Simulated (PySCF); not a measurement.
C$_{4}$H$_{8}$NO, charge -1, singlet, geometry from GFN2-xTB (a state made from the parent by changing its charge); CASSCF(6,5)/6-31G (PySCF).

The PySCF input:
```python
from pyscf import gto, scf, mcscf
import numpy

mol = gto.M(
    atom='''
C     1.26293266    0.55959936    0.38607433
C     0.89545357   -0.96391506    0.35770013
O    -0.12718137   -1.24042763   -0.58058753
C    -1.29872323   -0.48708737   -0.32089833
C    -0.95868005    0.97608234    0.14394412
N     0.32128333    1.38232193   -0.25033350
H     1.41415523    0.79655278    1.50959085
H     2.24732785    0.70486556   -0.08460417
H     1.74251189   -1.58744267    0.04888754
H     0.56000871   -1.30428403    1.35729136
H    -1.84728746   -0.47807587   -1.26838946
H    -1.91143249   -1.02508624    0.43587315
H    -1.71759980    1.64980396   -0.28246855
H    -1.12511381    0.98275848    1.27993271
''',
    basis='6-31g',
    charge=-1,
    verbose=4,
)

mf = scf.RHF(mol)
mf.kernel()
mc = mcscf.CASSCF(mf, 5, 6)
mc.kernel()
occ = numpy.linalg.eigvalsh(mc.fcisolver.make_rdm1(mc.ci, mc.ncas, mc.nelecas))[::-1]
ss = mc.fcisolver.spin_square(mc.ci, mc.ncas, mc.nelecas)[0]
print('natural occupations', occ.round(4), ' <S^2>', round(ss, 4))
```

It wrote (shortened):

```
PySCF version 2.14.0

[INPUT] verbose = 4
[INPUT] num. atoms = 14
[INPUT] num. electrons = 48
[INPUT] charge = -1
[INPUT] spin (= nelec alpha-beta = 2S) = 0
[INPUT] symmetry False subgroup None
[INPUT] Mole.unit = angstrom
[INPUT] Symbol           X                Y                Z      unit          X                Y                Z       unit  Magmom
[...]
nuclear repulsion = 252.365170147859
number of shells = 46
number of NR pGTOs = 164
number of NR cGTOs = 70
basis = 6-31g
ecp = {}

******** <class 'pyscf.scf.hf.RHF'> ********
method = RHF
initial guess = minao
damping factor = 0
level_shift factor = 0
DIIS = <class 'pyscf.scf.diis.CDIIS'>
diis_start_cycle = 1
diis_space = 8
diis_damp = 0
SCF conv_tol = 1e-09
SCF conv_tol_grad = None
SCF max_cycles = 50
direct_scf = True
direct_scf_tol = 1e-13
Set gradient conv threshold to 3.16228e-05
Initial guess from minao.
init E= -286.43003501873
[...]
cycle= 1 E= -285.059780348252  delta_E= 1.37  |g|= 0.662  |ddm|= 3.49
[...]
cycle= 2 E= -285.140103080179  delta_E= -0.0803  |g|= 0.415  |ddm|= 1.44
[...]
cycle= 3 E= -285.177924803011  delta_E= -0.0378  |g|= 0.0537  |ddm|= 0.598
[...]
cycle= 4 E= -285.179082434621  delta_E= -0.00116  |g|= 0.00922  |ddm|= 0.107
[...]
cycle= 5 E= -285.179129244545  delta_E= -4.68e-05  |g|= 0.00382  |ddm|= 0.0325
[...]
cycle= 6 E= -285.179136721447  delta_E= -7.48e-06  |g|= 0.000962  |ddm|= 0.0124
[...]
cycle= 7 E= -285.179137451992  delta_E= -7.31e-07  |g|= 0.000413  |ddm|= 0.00516
[...]
cycle= 8 E= -285.179137531439  delta_E= -7.94e-08  |g|= 0.000111  |ddm|= 0.00131
[...]
cycle= 9 E= -285.179137543613  delta_E= -1.22e-08  |g|= 3.12e-05  |ddm|= 0.000695
[...]
cycle= 10 E= -285.179137544653  delta_E= -1.04e-09  |g|= 9.31e-06  |ddm|= 0.000217
[...]
cycle= 11 E= -285.179137544714  delta_E= -6.18e-11  |g|= 2.33e-06  |ddm|= 4.53e-05
[...]
Extra cycle  E= -285.179137544715  delta_E= -9.09e-13  |g|= 1.09e-06  |ddm|= 7.59e-06
converged SCF energy = -285.179137544715

******** <class 'pyscf.mcscf.mc1step.CASSCF'> ********
CAS (3e+3e, 5o), ncore = 21, nvir = 44
max_cycle_macro = 50
max_cycle_micro = 4
conv_tol = 1e-07
conv_tol_grad = None
orbital rotation max_stepsize = 0.02
orbital rotation threshold for CI restart = 0.01
augmented hessian ah_max_cycle = 30
augmented hessian ah_conv_tol = 1e-12
augmented hessian ah_linear dependence = 1e-14
augmented hessian ah_level shift = 1e-08
augmented hessian ah_start_tol = 2.5
augmented hessian ah_start_cycle = 3
[...]
CASCI E = -285.179855535021  S^2 = 0.0000000
[...]
macro iter  31 ( 15 JK    4 micro), CASSCF E = -285.220763110100  dE = -1.36035677e-04  S^2 = 0.0000000
               |grad[o]|=0.00488  |grad[c]|=0.0331  |ddm|=0.00457  |maxRot[o]|=0.109
macro iter  32 (  7 JK    2 micro), CASSCF E = -285.221006002774  dE = -2.42892674e-04  S^2 = 0.0000000
               |grad[o]|=0.00396  |grad[c]|=0.00934  |ddm|=0.00179  |maxRot[o]|=0.0693
macro iter  33 (  7 JK    2 micro), CASSCF E = -285.221152540076  dE = -1.46537302e-04  S^2 = 0.0000000
               |grad[o]|=0.00307  |grad[c]|=0.0108  |ddm|=0.00189  |maxRot[o]|=0.0689
macro iter  34 (  9 JK    3 micro), CASSCF E = -285.221143450906  dE =  9.08917013e-06  S^2 = 0.0000000
               |grad[o]|=0.00215  |grad[c]|=0.00664  |ddm|=0.00101  |maxRot[o]|=0.0496
macro iter  35 ( 21 JK    4 micro), CASSCF E = -285.221159444543  dE = -1.59936371e-05  S^2 = 0.0000000
               |grad[o]|=0.00177  |grad[c]|=0.00201  |ddm|=0.000608  |maxRot[o]|=0.00721
macro iter  36 (  7 JK    2 micro), CASSCF E = -285.221197026058  dE = -3.75815154e-05  S^2 = 0.0000000
               |grad[o]|=0.00111  |grad[c]|=0.00387  |ddm|=0.000703  |maxRot[o]|=0.0382
macro iter  37 (  7 JK    2 micro), CASSCF E = -285.221208998686  dE = -1.19726280e-05  S^2 = 0.0000000
               |grad[o]|=0.000822  |grad[c]|=0.00241  |ddm|=0.000535  |maxRot[o]|=0.0278
macro iter  38 ( 26 JK    4 micro), CASSCF E = -285.221210986769  dE = -1.98808317e-06  S^2 = 0.0000000
               |grad[o]|=0.000472  |grad[c]|=0.000508  |ddm|=0.000455  |maxRot[o]|=0.0116
macro iter  39 (  5 JK    1 micro), CASSCF E = -285.221211334851  dE = -3.48081471e-07  S^2 = 0.0000000
               |grad[o]|=0.000148  |grad[c]|=0.000456  |ddm|=7.84e-05  |maxRot[o]|=0.00331
macro iter  40 ( 13 JK    2 micro), CASSCF E = -285.221211487473  dE = -1.52621624e-07  S^2 = 0.0000000
               |grad[o]|=0.000217  |grad[c]|=0.000211  |ddm|=8.13e-05  |maxRot[o]|=0.00106
macro iter  41 (  5 JK    1 micro), CASSCF E = -285.221211586291  dE = -9.88188162e-08  S^2 = 0.0000000
               |grad[o]|=8.04e-05  |grad[c]|=0.000256  |ddm|=3.69e-05  |maxRot[o]|=0.00159
1-step CASSCF converged in  41 macro (490 JK 111 micro) steps
CASSCF canonicalization
Density matrix diagonal elements [1.99461685 1.98395191 1.97829571 0.02129869 0.02183684]
CASSCF energy = -285.221211586291
CASCI E = -285.221211586291  E(CI) = -10.0592650927002  S^2 = 0.0000000
natural occupations [1.999  1.9799 1.9789 0.0215 0.0207]  <S^2> 0.0
```
